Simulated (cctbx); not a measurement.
# Ba8P4NF: precision against data quality

Space group I-4 (no. 82), a = 9.7380 Å, b = 9.7380 Å, c = 9.3610 Å, α = 90.00°, β = 90.00°, γ = 90.00°.

```
atom  mult.       x       y       z  Ueq (Å²)
 Ba1      8  0.5788  0.1702  0.9426    0.0155
 Ba2      8  0.5597  0.3029  0.3178    0.0147
  P1      8  0.2480  0.3639  0.3761    0.0237
  F1      2       0       0     1/2    0.0356
  N1      2     1/2       0     1/4    0.0543
```

This is a model crystal, built by substitution and not relaxed, with assumed displacement parameters.

Five simulated data sets (cctbx; Ag Kα, λ = 0.56087 Å; 2 % proportional error) differ in resolution or exposure (noise floor 8 counts in the first three, 8 in the last two). Each is refined with the right model, isotropic at 1.1 Å and anisotropic otherwise. How do the figures of merit and the uncertainties move?

```csv
d min (Å),top counts,"⟨I/σ⟩ (unmerged, absences included)",unique,param. (scale apart),Rint,R1,GooF,largest s.u. xyz (fractional),s.u. U of N1 (Å²),largest error (Å)
1.1,20000,15.7,338,14,0.017,0.0128,1.39,0.00029,0.0064,0.0059
0.84,20000,13.2,731,31,0.017,0.0106,1.02,0.00014,0.0046,0.0007
0.6,20000,10.2,2031,31,0.021,0.0143,0.97,0.00010,0.0031,0.0008
0.75,300,1.2,1039,31,0.220,0.0878,0.95,0.00157,0.0209,0.0237
0.75,3000,5.5,1039,31,0.043,0.0266,0.95,0.00032,0.0076,0.0056
```

The number of reflections grows roughly as 1/d³: 338, 731 and 2031 here. R1 follows the noise rather than the truth: at 300 counts it is 0.0878, at 3000 counts 0.0266, while GooF is 0.95 and 0.95: the weights 1/σ² carry the noise. The s.u. of U (U11 where anisotropic) for N1 goes 0.0064, 0.0046, 0.0031 Å² with resolution and 0.0209, 0.0076 Å² with exposure.

The 1.1 Å row also differs in its displacement model, so it isn't a clean test of resolution.

Hardware for the 0.6 Å refinement: 0.41 s on 1 thread of Arm Neoverse V2, on a shared host, peak memory 0.09 GiB.

[Logs are printed without paths, hosts, clocks, repeated set-up lines and the standing remarks that a program may print on its own settings, such as how far it seeks lower states.]
